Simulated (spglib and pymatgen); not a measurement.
**SrZnIn$_{3}$ in I4mm**

Space group I4mm (No. 107); a = b = 4.6288 Å, c = 12.1208 Å, α = β = γ = 90.00°

| atom | site | symmetry | x | y | z |
|---|---|---|---|---|---|
| Sr | 2a | 4mm | 0.0000 | 0.0000 | 0.0048 |
| Zn | 2a | 4mm | 0.0000 | 0.0000 | 0.6140 |
| In | 4b | 2mm. | 0.0000 | 0.5000 | 0.2420 |
| In | 2a | 4mm | 0.0000 | 0.0000 | 0.3973 |

Problem. Do the factor-group analysis of the Γ-point phonons.

Solution. Point group 4mm, 5 atoms in the primitive cell, 15 modes. Γ = 4A1 + B1 + 5E. Acoustic: A1 + E. IR active: 3A1 + 4E. Raman active: 3A1 + B1 + 4E. Silent: none. (Labels as in phonopy's character tables, standard setting.)

Problem. State what symmetry allows for the dielectric, piezoelectric and elastic tensors.

Solution. 
```
Quantity                                                                               Result
------------------------  -------------------------------------------------------------------
Point group                                                                               4mm
Centre of inversion                                                                        no
Chiral (Sohncke) group                                                                     no
Spontaneous polarisation                                                allowed, components z
Dielectric tensor                                       2 independent; non-zero ε11, ε22, ε33
Piezoelectric tensor                          3 independent; non-zero d15, d24, d31, d32, d33
Elastic tensor            6 independent; non-zero C11, C12, C13, C22, C23, C33, C44, C55, C66
```

(Cartesian frame: a along x, b in the xy plane; Voigt indices.)

The structure is the DFT-relaxed one (GGA, GGA+U or r2SCAN) of Materials Project entry mp-1217777. Worked out with spglib and pymatgen to 0.01 Å.
